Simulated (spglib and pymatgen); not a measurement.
Space group Cmcm (No. 63); a = 3.4635 Å, b = 13.2525 Å, c = 6.0706 Å, α = 90.00°, β = 90.00°, γ = 90.00°

```tsv
atom	site	symmetry	x	y	z
Y	4c	m2m	0.0000	0.3147	0.2500
W	4c	m2m	0.0000	0.0707	0.2500
N	8f	m..	0.0000	0.1600	0.0180
N	4c	m2m	0.0000	0.5032	0.2500
```

### Question
How many optical modes are there at Γ, of which symmetry, and which show in IR and Raman spectra?

### Answer
Point group mmm, 10 atoms in the primitive cell, 30 modes. Γ = 5Ag + 4B1g + B2g + 5B3g + Au + 5B1u + 5B2u + 4B3u. Acoustic: B1u + B2u + B3u. IR active: 4B1u + 4B2u + 3B3u. Raman active: 5Ag + 4B1g + B2g + 5B3g. Silent: Au. (Labels as in phonopy's character tables, standard setting.)

Structure: Materials Project mp-989609, relaxed with DFT. (spglib and pymatgen; tolerance 0.01 Å.)
